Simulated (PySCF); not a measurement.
Gas-phase reaction: 2 H3SiPH2 + P → 3 PH2 + 2 SiH2

Energies from PySCF, thermal terms from the rigid-rotor harmonic-oscillator model, ideal gas at 1 bar. † marks an energy on the PBE0/def2-TZVP geometry and frequencies; other levels use their own. CCSD(T) freezes the core. 6-31G* has spherical d functions here. Open shells (unrestricted): P (multiplicity 4), PH2 (multiplicity 2); the rest are closed-shell singlets. PH2: computed as isolated molecules; such fragments, hydroxides, amides, oligomers or adducts are transient or little studied in the gas. CCSD(T) isn't extrapolated to the basis-set limit.

PBE0/def2-QZVP† gives ΔH°(298 K) = 560 kJ.

What do HF/6-31G*, ωB97M-V/def2-TZVP†, CCSD(T)/def2-SVP† give?

HF/6-31G*: 513 kJ; ωB97M-V/def2-TZVP†: 539 kJ; CCSD(T)/def2-SVP†: 535 kJ. For scale, ΔH°(298 K) is 560 kJ at this level, 539 kJ at ωB97M-V/def2-TZVP†, and runs from 452 to 619 kJ over the 20 levels computed.
